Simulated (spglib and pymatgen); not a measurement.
# CeCuSn structure problem

Data:

```
CELL_PARAMETERS angstrom
      4.55627     0.00000     0.00000
     -2.27814     3.94585     0.00000
      0.00000     0.00000     8.02088
ATOMIC_POSITIONS crystal
  Ce 0.00000 0.00000 0.00000
  Ce 0.00000 0.00000 0.50000
  Cu 0.33333 0.66667 0.25000
  Cu 0.66667 0.33333 0.75000
  Sn 0.66667 0.33333 0.25000
  Sn 0.33333 0.66667 0.75000
```

Problem. Determine the space group and list the independent atoms.

Solution. Hexagonal, point group 6/mmm, Pearson symbol hP6; the primitive cell holds 6 atoms. Sites, in one of the equivalent choices of origin:

Space group P6₃/mmc (No. 194); a = b = 4.5563 Å, c = 8.0209 Å, α = β = 90.00°, γ = 120.00°

```
atom  site  symmetry       x       y       z
----  ----  --------  ------  ------  ------
Ce      2a      -3m.  0.0000  0.0000  0.0000
Cu      2c      -6m2  0.3333  0.6667  0.2500
Sn      2d      -6m2  0.6667  0.3333  0.2500
```

The structure is the DFT-relaxed one (GGA, GGA+U or r2SCAN) of Materials Project entry mp-22761. Worked out with spglib and pymatgen to 0.01 Å.
